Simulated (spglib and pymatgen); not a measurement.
# Cs$_{2}$CoI$_{4}$ in Pnma

Space group Pnma (No. 62); a = 11.131 Å, b = 8.366 Å, c = 14.645 Å, α = 90.00°, β = 90.00°, γ = 90.00°

| atom | site | symmetry | x | y | z |
|---|---|---|---|---|---|
| Cs | 4c | .m. | 0.0228 | 0.2500 | 0.8365 |
| Cs | 4c | .m. | 0.3684 | 0.2500 | 0.1020 |
| Co | 4c | .m. | 0.2612 | 0.2500 | 0.4224 |
| I | 4c | .m. | 0.4922 | 0.2500 | 0.3975 |
| I | 4c | .m. | 0.1885 | 0.2500 | 0.5907 |
| I | 8d | 1 | 0.1714 | 0.5034 | 0.3489 |

### Question
Expand the sites to the full conventional cell.

### Answer
28 atoms, in fractional coordinates:

```csv
atom,x,y,z
Cs,0.0228,0.2500,0.8365
Cs,0.4772,0.7500,0.3365
Cs,0.5228,0.2500,0.6635
Cs,0.9772,0.7500,0.1635
Cs,0.1316,0.7500,0.6020
Cs,0.3684,0.2500,0.1020
Cs,0.6316,0.7500,0.8980
Cs,0.8684,0.2500,0.3980
Co,0.2388,0.7500,0.9224
Co,0.2612,0.2500,0.4224
Co,0.7388,0.7500,0.5776
Co,0.7612,0.2500,0.0776
I,0.0078,0.7500,0.8975
I,0.4922,0.2500,0.3975
I,0.5078,0.7500,0.6025
I,0.9922,0.2500,0.1025
I,0.1885,0.2500,0.5907
I,0.3115,0.7500,0.0907
I,0.6885,0.2500,0.9093
I,0.8115,0.7500,0.4093
I,0.1714,0.5034,0.3489
I,0.1714,0.9966,0.3489
I,0.3286,0.0034,0.8489
I,0.3286,0.4966,0.8489
I,0.6714,0.5034,0.1511
I,0.6714,0.9966,0.1511
I,0.8286,0.0034,0.6511
I,0.8286,0.4966,0.6511
```

The structure is the DFT-relaxed one (GGA, GGA+U or r2SCAN) of Materials Project entry mp-1192894. By spglib and pymatgen, symprec 0.01 Å.
